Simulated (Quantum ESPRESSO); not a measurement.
K2RbGaF6, space group Fm-3m (No. 225):

```
GaK2RbF6
1.0
    0.00000     4.54414     4.54414
    4.54414     0.00000     4.54414
    4.54414     4.54414     0.00000
K Rb Ga F
2 1 1 6
Cartesian
  6.81622   6.81622   6.81622
  2.27207   2.27207   2.27207
  4.54415   4.54415   4.54415
  0.00000   0.00000   0.00000
  1.92363   4.54415   4.54415
  7.16466   4.54415   4.54415
  4.54415   1.92363   4.54415
  4.54415   7.16466   4.54414
  4.54415   4.54415   1.92363
  4.54415   4.54415   7.16466
```
Geometry: a computed entry of the Materials Project; it was not checked against measured cells. It is K2RbGaF6 in Fm-3m; whether this form has been observed was not checked. Stability against distortions was not tested.

```csv
site,Wyckoff letter,site symmetry
K,c,-43m
Rb,b,m-3m
Ga,a,m-3m
F,e,4mm
```

Cores are frozen. Against all-electron runs on small test molecules, this scheme's |Vzz| missed by −6 to +4 % (−29 % in KF) on F.

Problem. Where does symmetry force the field gradient to vanish or to be axial, and what does PBE PAW (JTH datasets; density from pw.x of a modified build of Quantum ESPRESSO, gradients reconstructed from it by a script) give?

Solution. 
| site | by symmetry | Vzz (a.u.) | η_Q |
|---|---|---|---|
| K | vanishes (cubic site) | 0 | – |
| Rb | vanishes (cubic site) | 0 | – |
| Ga | vanishes (cubic site) | 0 | – |
| F | axial, η = 0 (an axis of order 3 or more) | 0.805 | 0.00 |
